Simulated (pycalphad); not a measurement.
# Phase fractions of Ti-38Mo (at.%)

Source of the numbers: pycalphad with the COST 507 light-alloy database (1999); pressure 1 atm. The data set is of 1999 and partly superseded. Amounts are mole fractions of atoms. Diffusion is slow at the low end, where real alloys seldom reach equilibrium.

```
T (°C)  liquid    bcc    hcp
------  ------  -----  -----
2127     1.000      -      -
2027     0.722  0.278      -
1927         -  1.000      -
527          -  1.000      -
427          -  0.987  0.013
327          -  0.724  0.276
227          -  0.578  0.422
```
